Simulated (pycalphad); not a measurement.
All values are pycalphad results on the COST 507 light-alloy database (1999) (1 atm), not direct measurements. The data set is of 1999 and partly superseded. Diffusion is slow at the low end, where real alloys seldom reach equilibrium.

Task: How does the equilibrium phase assembly of Mg-0.19Zn-11.43Cu (at.%) change on cooling from 1050 K to 350 K?

Result: 
```csv
T (K),phases above,phases below
813.6,LIQUID,HCP_A3 + LIQUID
758.3,HCP_A3 + LIQUID,CUMG2 + HCP_A3 + LIQUID
733.1,CUMG2 + HCP_A3 + LIQUID,CUMG2 + HCP_A3
596.4,CUMG2 + HCP_A3,CUMG2 + HCP_A3 + LAVES_C15
```
Changes were sought between steps of 25 K, so a narrower field can be missed.

Database names, with the compositions (at.%) that they take in these runs: CUMG2: Mg 67 Cu 33; LAVES_C15: Zn 34-36 Mg 33 Cu 30-33. HCP_A3 is hcp.
